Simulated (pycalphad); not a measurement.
Effect of Ni content in Cu-Ni

Computed with pycalphad from the COST 507 light-alloy database (1999), at 1 atm. The data set is of 1999 and partly superseded. Amounts are mole fractions of atoms. Diffusion is slow at the low end, where real alloys seldom reach equilibrium.

Problem. One of these alloys has its liquidus at 1117 °C, its solidus at 1106 °C, and holds fcc 1.00 at 427 °C. Which?
(A) Cu-5.35Ni (at.%)
(B) Cu-42.8Ni (at.%)
(C) Cu-16.05Ni (at.%)
(D) Cu-10.7Ni (at.%)
(E) Cu-8.03Ni (at.%)

Solution. A, Cu-5.35Ni (at.%). The others: Cu-8.03Ni (at.%), liquidus 1132, solidus 1116; Cu-10.7Ni (at.%), liquidus 1147, solidus 1126; Cu-16.05Ni (at.%), liquidus 1175, solidus 1146; Cu-42.8Ni (at.%), liquidus 1289, solidus 1237
